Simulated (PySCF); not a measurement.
Vertical excitations of a molecule CH6O2Si2 from TDA-PBE/def2-SVPD (PySCF 2.14.0), as energy in eV (oscillator strength): 4.70 (0.008), 5.75 (0.005), 5.89 (0.038), 5.95 (0.036), 5.99 (0.017), 6.44 (0.056), 6.53 (0.090), 6.59 (0.021), 6.66 (0.018), 7.04 (0.043). Lowest triplet (TDA): 4.10 eV. Geometry: ωB97X-D3(BJ)/def2-SVP. The values are those of a single conformer.

Question: Identify the compound among the candidates.
A. O=C[SiH2][SiH2]O
B. C1O[SiH2]O[SiH2]1
C. O=C[Si@@H](O)[SiH3]
D. O=C(O)[SiH2][SiH3]

Answer: D, O=C(O)[SiH2][SiH3]
